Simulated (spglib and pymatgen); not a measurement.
```cif
data_Ni3Sn
_chemical_formula_sum 'Ni3 Sn1'
_space_group_name_H-M_alt 'Pm-3m'
_space_group_IT_number 221
_space_group_name_Hall '-P 4 2 3'
_cell_length_a 3.68956
_cell_length_b 3.68956
_cell_length_c 3.68956
_cell_angle_alpha 90.000
_cell_angle_beta 90.000
_cell_angle_gamma 90.000
loop_
_atom_site_label
_atom_site_type_symbol
_atom_site_symmetry_multiplicity
_atom_site_Wyckoff_symbol
_atom_site_fract_x
_atom_site_fract_y
_atom_site_fract_z
_atom_site_occupancy
Ni1 Ni 3 c 0.00000 0.50000 0.50000 1
Sn1 Sn 1 a 0.00000 0.00000 0.00000 1
```

Q: What layers does a cut along (110) meet, and what is the surface unit cell?

A: Surface mesh 3.690 Å × 5.218 Å, angle 90.0°, area 19.25 Å². The stacking repeats (up to a lateral shift) every 2.609 Å. Layers (atoms within 0.1 Å grouped), per mesh:

| layer | height (Å) | atoms | gap to next (Å) |
|---|---|---|---|
| 1 | 0.00 | Ni2 | 1.30 |
| 2 | 1.30 | Ni Sn | 1.30 |

Coordinates from mp-11522 of the Materials Project (computed, not measured). Analysis: spglib and pymatgen, 0.01 Å.
